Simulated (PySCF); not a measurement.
Gas-phase reaction: P + Si2H5 → H3SiPH2 + Si

Energies from PySCF, thermal terms from the rigid-rotor harmonic-oscillator model, ideal gas at 1 bar. † marks an energy on the PBE0/def2-TZVP geometry and frequencies; other levels use their own. CCSD(T) freezes the core. 6-31G* has spherical d functions here. Open shells (unrestricted): P (multiplicity 4), Si2H5 (multiplicity 2), Si (multiplicity 3, electronic degeneracy 9); the rest are closed-shell singlets. Spin-orbit splitting is ignored; it lowers the true energy and changes the entropy of Si. B3LYP is the form with VWN-RPA correlation. Si2H5: computed as isolated molecules; such fragments, hydroxides, amides, oligomers or adducts are transient or little studied in the gas. CCSD(T) isn't extrapolated to the basis-set limit; its ΔH°(298 K) is -26.0 kJ in def2-SVP and -46.1 kJ in def2-TZVPP. The harmonic model lacks anharmonicity and excited electronic states, which grow with temperature; levels with a mode under 35 cm⁻¹ are left out. Internal rotation in Si2H5, H3SiPH2 is treated as a harmonic vibration of one conformer, which makes the entropy rough.

ΔH° and ΔS° at 298 K: B3LYP/6-31G* -52 kJ, -7 J/K; B3LYP/def2-TZVP† -63 kJ, -7 J/K; BLYP/def2-TZVP† -70 kJ, -7 J/K; CCSD(T)/def2-SVP† -26 kJ, -7 J/K.

Question: With the heat capacities included, give log10 K (1 bar) at 800, 1200, 1600, 1800, 2500 K from B3LYP/6-31G*, B3LYP/def2-TZVP†, BLYP/def2-TZVP†, CCSD(T)/def2-SVP†.

Answer: 
| T (K) | B3LYP/6-31G* | B3LYP/def2-TZVP† | BLYP/def2-TZVP† | CCSD(T)/def2-SVP† |
|---|---|---|---|---|
| 800 | 3.0 | 3.7 | 4.1 | 1.3 |
| 1200 | 1.8 | 2.3 | 2.6 | 0.6 |
| 1600 | 1.2 | 1.5 | 1.8 | 0.3 |
| 1800 | 1.0 | 1.3 | 1.5 | 0.2 |
| 2500 | 0.5 | 0.7 | 0.9 | 0.0 |
